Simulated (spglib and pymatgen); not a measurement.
```cif
data_Co2P2Pr2
_chemical_formula_sum 'Pr2 Co2 P2'
_space_group_name_H-M_alt 'P4/nmm :1'
_space_group_IT_number 129
_space_group_name_Hall 'P 4ab 2ab -1ab'
_cell_length_a 3.89473
_cell_length_b 3.89473
_cell_length_c 7.68760
_cell_angle_alpha 90.000
_cell_angle_beta 90.000
_cell_angle_gamma 90.000
loop_
_space_group_symop_operation_xyz
  'x, y, z'
  '-y+1/2, x+1/2, z'
  '-x, -y, z'
  'y+1/2, -x+1/2, z'
  'x+1/2, -y+1/2, -z'
  '-y, -x, -z'
  '-x+1/2, y+1/2, -z'
  'y, x, -z'
  '-x+1/2, -y+1/2, -z'
  'y, -x, -z'
  'x+1/2, y+1/2, -z'
  '-y, x, -z'
  '-x, y, z'
  'y+1/2, x+1/2, z'
  'x, -y, z'
  '-y+1/2, -x+1/2, z'
loop_
_atom_site_label
_atom_site_type_symbol
_atom_site_symmetry_multiplicity
_atom_site_Wyckoff_symbol
_atom_site_fract_x
_atom_site_fract_y
_atom_site_fract_z
_atom_site_occupancy
Pr1 Pr 2 c 0.00000 0.50000 0.30122 1
Co1 Co 2 a 0.00000 0.00000 0.00000 1
P1 P 2 c 0.50000 0.00000 0.15566 1
```

Compute the powder pattern for neutron radiation (λ = 1.5401 Å).

Simulated powder pattern, neutron, λ = 1.5401 Å (kinematic, ideal powder, no thermal factors, coherent scattering alone; the 30 strongest lines at most, above 1 %, up to 2θ = 90°):

```
2θ (°)  d (Å)  I/Imax (%)    hkl
------  -----  ----------  -----
11.50   7.688          52  (001)
23.11   3.844         8.3  (002)
32.47   2.754          47  (110)
32.70   2.736         100  (102)
40.24   2.239          79  (112)
42.17   2.141          15  (103)
46.59   1.947          70  (200)
48.15   1.888          14  (201)
48.47   1.876          12  (113)
52.63   1.737         7.4  (202)
53.08   1.723          48  (104)
58.07   1.586          74  (212)
58.50   1.576          16  (114)
64.63   1.441          15  (213)
65.16   1.430          13  (105)
68.00   1.377          39  (220)
69.24   1.355         7.8  (221)
70.00   1.342          19  (115)
72.89   1.296         4.6  (222)
73.26   1.291          60  (214)
73.88   1.281         9.1  (006)
77.40   1.232          23  (310)
77.52   1.230          25  (302)
78.50   1.217         2.1  (106)
82.07   1.173          54  (312)
83.04   1.162         6.0  (116)
83.35   1.158         5.5  (303)
83.83   1.153          19  (215)
87.85   1.110          11  (313)
89.04   1.098          10  (007)
```

Coordinates from mp-1018897 of the Materials Project (computed, not measured). By spglib and pymatgen, symprec 0.01 Å.
